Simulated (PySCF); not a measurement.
Gas-phase reaction: 2 SF4 ⇌ 2 SF3 + F2

Energies from PySCF, thermal terms from the rigid-rotor harmonic-oscillator model, ideal gas at 1 bar. The comparison is the NASA 1993 polynomial table, which mixes measured and estimated data. After a fit of one offset per element over all species, the range-separated, M06-2X, PBE0/def2-QZVP and CCSD(T)/def2-TZVPP enthalpies, where run, lie to one side of the table for SF3 (+47 kJ/mol): a fault of the table's entry, another state or a shared error of the levels is possible; this was not checked at source. S°(298 K) at PBE0/def2-TZVP differs from the NASA 1993 table for SF4 (-5 J/mol/K), SF3 (+10 J/mol/K); whether the harmonic model or the table's entry is off was not settled. † marks an energy on the PBE0/def2-TZVP geometry and frequencies; other levels use their own. MP2 and CCSD(T) freeze the core. 6-31G* has spherical d functions here. Open shells (unrestricted): SF3 (multiplicity 2); the rest are closed-shell singlets. B3LYP is the form with VWN-RPA correlation. For this reaction the table lies outside the span of B3LYP, CCSD(T), M06-2X, MP2, PBE0, r2SCAN, ωB97M-V, ωB97X-V in their largest bases here; which side is off was not settled. MP2 isn't extrapolated to the basis-set limit; its ΔH°(298 K) is 583.9 kJ in def2-SVP and 681.5 kJ in def2-TZVPP. CCSD(T) isn't extrapolated to the basis-set limit; its ΔH°(298 K) is 541.5 kJ in def2-SVP and 632.5 kJ in def2-TZVPP. The harmonic model lacks anharmonicity and excited electronic states, which grow with temperature; levels with a mode under 35 cm⁻¹ are left out. The table's entry may be an old estimate for SF4, SF3 (not checked at source).

| level | ΔH°(298 K), kJ | minus table | ΔG°(1400 K), kJ |
|---|---|---|---|
| table | 520.3 | - | 279.3 |
| B3LYP/6-31G* | 555.9 | 35.6 | 277.8 |
| B3LYP/def2-TZVP† | 584.1 | 63.8 | 299.2 |
| BLYP/def2-TZVP† | 536.3 | 16.0 | 251.4 |
| CCSD(T)/def2-SVP† | 541.5 | 21.2 | 256.6 |
| MP2/def2-TZVPP† | 681.5 | 161.2 | 396.5 |
| PBE0/def2-TZVP | 617.9 | 97.6 | 333.0 |
| LDA/def2-TZVP† | 682.0 | 161.7 | 397.1 |
| ωB97X-V/def2-TZVP† | 630.4 | 110.1 | 345.4 |
